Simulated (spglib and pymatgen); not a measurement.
Space group I4/mmm (No. 139); a = 5.169 Å, b = 5.169 Å, c = 8.743 Å, α = 90.00°, β = 90.00°, γ = 90.00°

```json
[
 {"atom": "Na", "site": "4d", "symmetry": "-4m2", "x": "0.0000", "y": "0.5000", "z": "0.2500"},
 {"atom": "Na", "site": "2b", "symmetry": "4/mmm", "x": "0.0000", "y": "0.0000", "z": "0.5000"},
 {"atom": "Cd", "site": "2a", "symmetry": "4/mmm", "x": "0.0000", "y": "0.0000", "z": "0.0000"}
]
```

Task: Generate every atomic position in the conventional cell.

Result: 8 atoms, in fractional coordinates:

```tsv
atom	x	y	z
Na	0.0000	0.5000	0.2500
Na	0.0000	0.5000	0.7500
Na	0.5000	0.0000	0.2500
Na	0.5000	0.0000	0.7500
Na	0.0000	0.0000	0.5000
Na	0.5000	0.5000	0.0000
Cd	0.0000	0.0000	0.0000
Cd	0.5000	0.5000	0.5000
```

The structure is the DFT-relaxed one (GGA, GGA+U or r2SCAN) of Materials Project entry mp-1186031. By spglib and pymatgen, symprec 0.01 Å.
